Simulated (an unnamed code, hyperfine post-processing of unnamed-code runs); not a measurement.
# Na5LiFe2P2C2O14: working out a paramagnetic 7Li shift

A spin-polarised calculation (DFT, PBEsol+U, plane-wave PAW, default files (PAW set soft_2), collinear spin, scalar-relativistic; the unnamed code) with all Fe moments parallel (S = 2 each) puts a spin density ρ↑ − ρ↓ of 0.003669 e/Å³, counted along the moments, at one Li nucleus (3 Fe through links of 132° (2) and 152° (1)). Take g = 2, spin-only moments and Θ = 0 K (a pure Curie law); γ/2π of 7Li is 16.5483 MHz/T.

**Task.** Find the contact field, the hyperfine constant and the contact shift at 330 K and 290 K, supposing that the crystal is a paramagnet with these local moments at both.

1. A spin density ρ_s carries a moment density μB ρ_s, and the contact field is B_c = (2μ₀/3) μB ρ_s. For 1 e/Å³ that is 7.769 T, so B_c = 0.0285 T.

2. With H = A S·I summed over the ions, A = γB_c/(2πS) = 16.5483 × 0.0285 / 2 = 0.236 MHz.

3. In a field B0 the paramagnet reaches only a fraction of saturation, M/M_sat = g μB (S + 1) B0 / [3 k_B (T − Θ)]. At 330 K this is 4.0710e-03 per tesla, or 3.83 % at 9.4 T.

4. The shift is that fraction of B_c over B0, so B0 drops out: δ = 0.0285 × 4.0710e-03 × 10⁶ = 116 ppm at 330 K.

5. At 290 K it scales by (330 − Θ)/(290 − Θ) = 1.138, to 132 ppm.

6. The sign says that the spin at the nucleus is parallel to the Fe moments, as where half-filled orbitals delocalise onto the site. Over this level and the 2 others of the session's ladder with the same moment and an open gap (any hybrids aside), the field runs from 0.0260 to 0.0306 T. Orbital and pseudocontact parts are not included.

Measured cost of this study's runs, whether or not they are used above (unnamed code, PBEsol+U, spin-polarised, Na5LiFe2P2C2O14, 26 atoms, cutoff 420 eV), all on 8 threads of Arm Neoverse V2, shared host:

| run | k-mesh | runs | wall time |
| --- | --- | --- | --- |
| relaxation of atoms and fields at the nuclei | 4×3×3 | 1 | 96 s |
| SCF and fields at the nuclei | 5×4×3 | 5 | 61 to 76 s each |
| SCF and fields at the nuclei (altered settings) | 2×2×2 | 1 | 13 s |

[Hosts, paths, dates, database ids (printed as entryN), source tags and the programs' standing remarks are cut or masked in the printed files.]
